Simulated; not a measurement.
# CaCl4 (built on the sites of a database entry of PbF4): following an unstable mode

Wanted: the energy along a soft mode of CaCl4 (built on the sites of a database entry of PbF4) and the structure at the end.

Method: DFT LDA, scalar-relativistic, plane waves, norm-conserving pseudopotentials.

The structure was built from a prototype and need not be the compound's stable phase.

### 1. The structure

It takes space group I4/mmm (No. 139, tetragonal). Conventional cell: a = 5.317 Å, b = 5.317 Å, c = 8.324 Å, α = 90.00°, β = 90.00°, γ = 90.00°. Nearest to Ca lie 6 Cl at 2.66 Å. Nearest to Cl lie 1 Ca at 2.66 Å. Cl has 2 Ca at 2.66 Å nearest. Farther neighbours and most contacts between anions are not listed.

### 2. Modes at Γ

The cell comes from relaxations at this level that are not shown. The zone centre is the only wavevector solved here; it holds the modes that light can see, as far as symmetry allows. No field response is asked, since the mesh shows no gap.

The input, input.yaml:

```yaml
crystal:
  lattice:
    - [-2.6586673364, 2.6586673364, 4.1622433419]
    - [2.6586673364, -2.6586673364, 4.1622433419]
    - [2.6586673364, 2.6586673364, -4.1622433419]
  atoms:
    - { symbol: Ca, position: [0.0, 0.0, 0.0] }
    - { symbol: Cl, position: [0.3192346376, 0.3192346376, 0.0] }
    - { symbol: Cl, position: [0.6807653624, 0.6807653624, 0.0] }
    - { symbol: Cl, position: [0.5, 0.0, 0.5] }
    - { symbol: Cl, position: [0.0, 0.5, 0.5] }
kpoints:
  mp_grid: { grid: [12, 12, 12] }
hamiltonian:
  xc: lda
  pseudopotentials: { kind: nc }
scf:
  occupations: { method: methfessel_paxton, width: 0.2 }
output:
  eigenvalues: true
phonons:
  method: dfpt
```

Started as:

```sh
dft run input.yaml --threads 4 --pin off --max-ram 14336MiB --backend cpu --events-out ev --progress --plain --runs-dir out
```

Output:

```text
zone centre: on kpoints.mp_grid the ground state, and the responses unless they are solved on pairs of k-points, stand on 280 of the mesh's 1728 k-points, reduced under 4 symmetry operations, with k and −k counted as one. Each operation leaves every solved displacement unchanged or reverses it
Engine: dft, aarch64-unknown-linux-gnu
Pseudopotentials: kind: nc
Pseudopotential: Ca, nc, valence charge 10, recommended cutoff 979.609905 eV (normal), Ca.nc.paw (PseudoDojo's, or run here from an input of PseudoDojo's: the run reads no file of this project's for it)
Pseudopotential: Cl, nc, valence charge 7, recommended cutoff 761.918815 eV (normal), Cl.nc.paw (PseudoDojo's, or run here from an input of PseudoDojo's: the run reads no file of this project's for it)
Functional definition: SPW92
  exchange = slater_x
  correlation = pw_c
Crystal: 5 atoms, lattice volume = 117.683 Å³
Basis set: ecut = 979.609905 eV, 8153 PW (Γ), exchange–correlation on 120×120×120 points (8 copies of the dense FFT grid, shifted against one another)
Bands: 24, of which v1, the nominal top of the filled ones, is band 19 counted from 1 (18 counted from 0)
Symmetry: 16 space group operations
k-points: 280 of 1728 (irreducible under 4 space group operations, time reversal used)
Non-local potential: Ca, projectors of the file, l = 0: 2, l = 1: 2, l = 2: 2
Non-local potential: Cl, projectors of the file, l = 0: 2, l = 1: 2, l = 2: 2
Initial density: superposition of atomic densities (chi_scale 0.1, normalization cell, long waves kept (reshape's long-wave potential 0.01 eV rms))
Initial wavefunctions: pseudopotential atomic-orbital guess
Functional: x = slater, c = lda
SCF iter   1: F=—  HF=-2847.410369 eV  |F-HF|=—  |Δ(HF+E_count)|=         —  Δρ=8.92e-2  dr2=2.23e1  ethr=3.10e-3  ⟨swp⟩=13.3  Hψ=58747  notcnv=0
preconditioner: auto → Kerker (q_TF=auto, 2.260 Å⁻¹)  [metal: Δε(μ)=0.002 eV  Ē_g=6.556 eV  σ=0.200 eV  W_gap=0.01  n_scr=22 (ndim 8)  ℏωp=18.7 eV  f_vac=0.000  D(μ)=9.52/eV (n_scr^D=112)]
SCF iter   2: F=—  HF=-2843.309722 eV  |F-HF|=—  |Δ(HF+E_count)|=    4.10e0  S|Δr|=    0.00e0  Δρ=2.35e-2  dr2=1.86e0  ethr=3.10e-3  ⟨swp⟩=5.0  Hψ=18617  notcnv=0
SCF iter   3: F=—  HF=-2842.788755 eV  |F-HF|=—  |Δ(HF+E_count)|=   5.21e-1  S|Δr|=    0.00e0  Δρ=1.20e-2  dr2=5.40e-1  ethr=3.10e-3  ⟨swp⟩=4.3  Hψ=12886  notcnv=0
SCF iter   4: F=—  HF=-2842.561770 eV  |F-HF|=—  |Δ(HF+E_count)|=   2.27e-1  S|Δr|=    0.00e0  Δρ=3.40e-3  dr2=1.93e-2  ethr=1.42e-3  ⟨swp⟩=4.7  Hψ=15233  notcnv=0
SCF iter   5: F=—  HF=-2842.559623 eV  |F-HF|=—  |Δ(HF+E_count)|=   2.15e-3  S|Δr|=    0.00e0  Δρ=1.07e-3  dr2=2.98e-3  ethr=5.07e-5  ⟨swp⟩=2.5  Hψ=12548  notcnv=0
SCF iter   6: F=—  HF=-2842.559344 eV  |F-HF|=—  |Δ(HF+E_count)|=   2.79e-4  S|Δr|=    0.00e0  Δρ=4.52e-4  dr2=4.22e-4  ethr=7.85e-6  ⟨swp⟩=2.5  Hψ=10749  notcnv=0
SCF iter   7: F=—  HF=-2842.559299 eV  |F-HF|=—  |Δ(HF+E_count)|=   4.47e-5  S|Δr|=    0.00e0  Δρ=1.53e-4  dr2=5.42e-5  ethr=1.11e-6  ⟨swp⟩=2.6  Hψ=11368  notcnv=0
SCF iter   8: F=—  HF=-2842.559298 eV  |F-HF|=—  |Δ(HF+E_count)|=   8.15e-7  S|Δr|=    0.00e0  Δρ=4.08e-5  dr2=3.94e-6  ethr=1.43e-7  ⟨swp⟩=2.3  Hψ=10908  notcnv=0
SCF iter   9: F=—  HF=-2842.559388 eV  |F-HF|=—  |Δ(HF+E_count)|=   8.94e-5  S|Δr|=    0.00e0  Δρ=1.10e-5  dr2=1.57e-7  ethr=1.04e-8  ⟨swp⟩=2.4  Hψ=10360  notcnv=0
SCF iter  10: F=—  HF=-2842.559388 eV  |F-HF|=—  |Δ(HF+E_count)|=   1.44e-8  S|Δr|=    0.00e0  Δρ=2.54e-6  dr2=1.03e-8  ethr=4.12e-10  ⟨swp⟩=2.1  Hψ=11909  notcnv=0
SCF iter  11: F=—  HF=-2842.559388 eV  |F-HF|=—  |Δ(HF+E_count)|=  2.25e-10  S|Δr|=    0.00e0  Δρ=6.94e-7  dr2=4.42e-10  ethr=2.70e-11  ⟨swp⟩=2.7  Hψ=12029  notcnv=0
SCF iter  12: F=—  HF=-2842.559388 eV  |F-HF|=—  |Δ(HF+E_count)|=  1.63e-10  S|Δr|=    0.00e0  Δρ=1.75e-7  dr2=3.47e-11  ethr=1.16e-12  ⟨swp⟩=2.5  Hψ=11546  notcnv=0
SCF iter  13: F=-2842.559388 eV  HF=-2842.559388 eV  |F-HF|=4.55e-13  |Δ(HF+E_count)|=  1.09e-11  S|Δr|=    0.00e0  Δρ=3.42e-8  dr2=9.23e-13  ethr=1.00e-12  ⟨swp⟩=11.2  Hψ=49236  notcnv=0
the search or the solves at the SCF's close seem to have found levels that the self-consistency loop had missed (the run counts 1). By its estimate they hold under 1e-12 electrons; where the run keeps them, the occupations were computed again with them
SCF 1 converged in 13 iterations: F = -2842.559388 eV  dr2 = 9.23e-13
DFPT response loops at Γ: preconditioner auto → Kerker (q_TF=auto, 2.260 Å⁻¹) (partly filled bands, converged f_vac=0.000); β = 1.00, the filter's whole step (`scf.mixing.beta` (0.50) is not read by the response loops under this deck's `scf.mixing.preconditioner`; to damp them name `kerker` or `kerker_dos`, under which they read `scf.mixing.beta`, and type it under 1.00, their step now; both keys bind the ground state too); Broyden in place of MSR1
SCF converged after 13 iterations
Stability not checked: this state was not tested for a lower state beside it, because cold or Methfessel-Paxton smearing, or corrected tetrahedra, fill the levels in a way that the test cannot read (fill_not_monotonic; see scf.lower_state_search)
Free energy (F): -2842.559388 eV
Harris-Foulkes:  -2842.559388 eV  (|F-HF|=4.55e-13)
Internal energy: -2842.532038 eV  (E = F + TS)
E sigma→0 (E₀):  -2842.552550 eV
Entropy (-TS):   -0.027349 eV (-5.470 meV/atom)
Fermi energy:    2.979544 eV
--- Per-component energies (eV) ---
  E_band       = -227.106790
  E_kinetic    = 963.693534
  E_local      = -1918.902738  (includes V_loc(G=0)·N_el)
  E_nonlocal   = 332.660986
  E_hartree    = 505.021934
  E_xc         = -681.184259
  E_vxc        = -614.602434  (∫ρ·V_xc dr)
  E_ewald      = -2043.821494
  E_smearing   = -0.027349  (= −TS)
  E_closure    = -0.000000  (closes the sum)
  Σ components = -2842.559388   (vs F -2842.559388, Δ=0.00e0)
--- Band table (eV; the first three rows and the last of 280) ---
  k-point 0: bands = [... 15 lower, 1.1946, 1.1955, 3.1260, 3.3509, 3.3509, 7.5244, 8.8720, 8.8720, ... 1 higher]
  k-point 1: bands = [... 15 lower, 1.3385, 1.6533, 3.0893, 3.2253, 3.3035, 7.6683, 8.8833, 8.9100, ... 1 higher]
  k-point 2: bands = [... 15 lower, 1.6126, 2.1059, 2.9122, 2.9857, 3.1666, 8.0606, 8.9246, 9.0195, ... 1 higher]
  k-point 279: bands = [... 15 lower, 2.0706, 2.0706, 2.4648, 3.1283, 3.1283, 7.9131, 8.3965, 8.3965, ... 1 higher]
--- Phonons (Γ-DFPT): 7 representative perturbations + reference, on 280 of 1728 k-points (Σ response iterations 26) ---
  k mesh reduced under 4 symmetry operations, with k and −k counted as one. Each operation leaves every solved displacement unchanged or reverses it
  ASR residual: 6.529e-5 → 0.000e0 eV/Å²; symmetrization residual: 5.463e-6 eV/Å²
  ASR residual per site (eV/Å²): 6.46e-5 1.65e-5 1.65e-5 6.53e-5 6.53e-5
  Γ frequencies (cm⁻¹): -96.97 -72.75 -72.75 -50.19 -22.62 -22.62 0.00 0.00 0.00 163.18 163.18 231.73 233.14 281.86 281.86
  non-analytic LO–TO correction: not included (Born effective charges unavailable; polar crystals: no LO–TO splitting at Γ)
```

Run time: 9.3 min. Hardware: 4 threads of Arm Neoverse V1, shared host; peak memory 7.6 GiB.

This step gave:

* volume per atom: 23.54 Å³
* gap on the k-mesh: 0 eV
* sum-rule residual before enforcement: 6.53e-5 eV/Å²
* point group: 4/mmm
* highest optical mode at the zone centre (no LO-TO term): 281.9 cm⁻¹
* lowest optical zone-centre mode: -96.97 cm⁻¹

Patterns of degenerate modes are one choice out of their space. Modes at Γ, with each element's share of the kinetic energy (negative means imaginary):

| mode | frequency (cm⁻¹) | symmetry | Ca % | Cl % |
| --- | --- | --- | --- | --- |
| 1 | -97.0 | B2u | 0 | 100 |
| 2 | -72.8 | Eg | 0 | 100 |
| 3 | -72.8 | Eg | 0 | 100 |
| 4 | -50.2 | A2u | 11 | 89 |
| 5 | -22.6 | Eu | 35 | 65 |
| 6 | -22.6 | Eu | 35 | 65 |
| 7 | 0.0 | acoustic | 22 | 78 |
| 8 | 0.0 | acoustic | 22 | 78 |
| 9 | 0.0 | acoustic | 22 | 78 |
| 10 | 163.2 | Eu | 1 | 99 |
| 11 | 163.2 | Eu | 1 | 99 |
| 12 | 231.7 | A2u | 67 | 33 |
| 13 | 233.1 | A1g | 0 | 100 |
| 14 | 281.9 | Eu | 42 | 58 |
| 15 | 281.9 | Eu | 42 | 58 |

Displacements in mode 1 (-97.0 cm⁻¹), the largest set to 1:
```
Ca1  0.00  0.00  0.00
Cl2  0.00  0.00  0.00
Cl3  0.00  0.00  0.00
Cl4  0.00  0.00 -1.00
Cl5  0.00  0.00  1.00
```

Displacements in mode 11 (163.2 cm⁻¹), the largest set to 1:
```
Ca1  0.13  0.00  0.00
Cl2 -0.62  0.00  0.00
Cl3 -0.62  0.00  0.00
Cl4  1.00  0.00  0.00
Cl5  0.10  0.00  0.00
```

Before it was imposed, the acoustic sum rule was missed by 6.5e-5 eV/Å². Small misses are needed for a sound result but don't prove that mesh and cutoff are converged. The lowest optical mode is imaginary, 97.0i cm⁻¹, so the energy falls along it.

### 3. The mode frozen in, largest atomic shift 0 Å

The mode followed lies at Γ with frequency 72.7i cm⁻¹ and is 2-fold degenerate, one of the unstable modes though not the softest. At small amplitude the distorted cell has space group no. 12 by a symmetry search on the positions. The undistorted cell that holds it gives the zero of energy on the same k mesh.

input.yaml: that of step 2 with these lines changed.

```diff
@@ -19,4 +19,4 @@
 output:
+  forces: true
+  stress: true
   eigenvalues: true
-phonons:
-  method: dfpt
```

Output:

```text
[...]
Crystal: 5 atoms, lattice volume = 117.683 Å³
Basis set: ecut = 979.609905 eV, 8153 PW (Γ)
Bands: 24, of which v1, the nominal top of the filled ones, is band 19 counted from 1 (18 counted from 0)
Symmetry: 16 space group operations
[...]
k-points: 163 of 1728
[...]
k-point 0: bands = [... 15 lower, 1.1946, 1.1955, 3.1259, 3.3509, 3.3509, 7.5244, 8.8720, 8.8720, ... 1 higher]
  k-point 1: bands = [... 15 lower, 1.3385, 1.6533, 3.0893, 3.2252, 3.3034, 7.6683, 8.8833, 8.9100, ... 1 higher]
  k-point 2: bands = [... 15 lower, 1.6126, 2.1059, 2.9121, 2.9857, 3.1666, 8.0606, 8.9246, 9.0195, ... 1 higher]
  k-point 162: bands = [... 15 lower, 2.0705, 2.0705, 2.4647, 3.1282, 3.1282, 7.9131, 8.3965, 8.3965, ... 1 higher]
[key lines of the parts left out:]
SCF converged after 10 iterations
Free energy (F): -2842.559388 eV
Fermi energy:    2.979504 eV
P = ⅓ Tr σ = 0.0019 GPa (0.019 kbar)
```

The job ended after 27 s (4 threads; peak memory 1.2 GiB; 1.8 min of CPU time).

Numbers from this step:

```yaml
pressure: 0.001944 GPa
energy_from_the_undistorted_cell: 0 meV/atom
```

The run ends at a pressure of 0.00 GPa, with forces up to 8.2e-4 eV/Å.

### 4. The mode frozen in, largest atomic shift 0.6 Å

The atoms are moved along the unstable eigenvector, the largest shift by 0.6 Å, with the cell fixed.

input.yaml, the sections that differ from step 3:

```yaml
crystal:
  lattice:
    - [-2.6586673364, 2.6586673364, 4.1622433419]
    - [2.6586673364, -2.6586673364, 4.1622433419]
    - [2.6586673364, 2.6586673364, -4.1622433419]
  atoms:
    - { symbol: Ca, position: [0.0, 0.0, 0.0] }
    - { symbol: Cl, position: [0.3192346376, 0.2063961504, -0.1128384871] }
    - { symbol: Cl, position: [0.6807653624, 0.7936038496, 0.1128384871] }
    - { symbol: Cl, position: [0.5, 0.0, 0.5] }
    - { symbol: Cl, position: [0.0, 0.5, 0.5] }
# kpoints, hamiltonian, scf, output: as in step 3
```

Output:

```text
[...]
Crystal: 5 atoms, lattice volume = 117.683 Å³
Basis set: ecut = 979.609905 eV, 8153 PW (Γ)
Bands: 24, of which v1, the nominal top of the filled ones, is band 19 counted from 1 (18 counted from 0)
Symmetry: 4 space group operations
[...]
k-points: 476 of 1728
[...]
k-point 0: bands = [... 15 lower, 1.3856, 1.8035, 3.6080, 3.9388, 4.0203, 7.5828, 8.0878, 8.8790, ... 1 higher]
  k-point 1: bands = [... 15 lower, 1.5007, 1.7686, 3.5536, 3.8447, 3.9635, 7.7066, 8.1657, 8.8918, ... 1 higher]
  k-point 2: bands = [... 15 lower, 1.7559, 1.9412, 3.3310, 3.6640, 3.8385, 8.0352, 8.3636, 8.9372, ... 1 higher]
  k-point 475: bands = [... 15 lower, 2.2393, 2.6064, 2.6900, 3.2524, 3.8147, 7.6181, 8.2672, 8.4052, ... 1 higher]
[key lines of the parts left out:]
SCF converged after 12 iterations
Free energy (F): -2842.700707 eV
Fermi energy:    3.636608 eV
P = ⅓ Tr σ = 0.5134 GPa (5.134 kbar)
```

The job ended after 84 s (4 threads; peak memory 2.6 GiB).

Numbers from this step:

```yaml
pressure: 0.5134 GPa
energy_from_the_undistorted_cell: -28.72 meV/atom
```

The energy, extrapolated to zero smearing, is -28.72 meV/atom against the undistorted cell.

The run ends at a pressure of 0.51 GPa, with forces up to 0.082 eV/Å.

### 5. Energy along the mode, all amplitudes (two of the runs are shown above)

An imaginary frequency means negative curvature, so the energy should fall and then rise again as anharmonic terms take over.

This step gave:

| Property | Result |
| --- | --- |
| depth at the lowest point sampled | 28.72 meV/atom |
| largest atomic shift at that point | 0.6 Å |

The energy from the parent by largest atomic shift:

| largest atomic shift (Å) | energy from the parent (meV/atom) |
| --- | --- |
| 0.000 | 0 |
| 0.040 | -0.181 |
| 0.080 | -0.738 |
| 0.140 | -2.35 |
| 0.220 | -6.06 |
| 0.320 | -12.9 |
| 0.450 | -23.1 |
| 0.600 | -28.7 |

Displacement at unit largest shift by atom:

| atom | x (Å) | y (Å) | z (Å) | size |
| --- | --- | --- | --- | --- |
| Ca1 | 0.00 | 0.00 | 0.00 | 0.00 |
| Cl2 | -1.00 | 0.00 | 0.00 | 1.00 |
| Cl3 | 1.00 | 0.00 | 0.00 | 1.00 |
| Cl4 | 0.00 | 0.00 | 0.00 | 0.00 |
| Cl5 | 0.00 | 0.00 | 0.00 | 0.00 |

The lowest of the steps tried is the last one, at 0.6 Å, 28.7 meV/atom below the parent; the bottom of the well need not coincide with a step.

(Continued in part 2 of 3.)

[Logs are printed without paths, hosts, clocks, repeated set-up lines and the standing remarks that a program may print on its own settings, such as how far it seeks lower states.]

[Hosts, paths, dates, database ids (printed as entryN), source tags and the programs' standing remarks are cut or masked in the printed files.]
